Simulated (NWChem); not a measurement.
Isomers of C$_{3}$H$_{5}$FSi, each optimised at PBE0/def2-SVP with NWChem, gas phase unless a solvent is named. Flexible species stand in one conformer each, which need not be the lowest.  Relative energies count from the lowest isomer at each level and are electronic, without zero-point energy, on those geometries.

A: C(F)[SiH2]C#C
B: [C@H](C#C)(F)[SiH3]
C: FC1=CC[SiH2]1

Task: Rank them by relative energy, PBE/def2-TZVP (kcal/mol), lowest first.

Result: C (0.0), A (17.8), B (29.5)
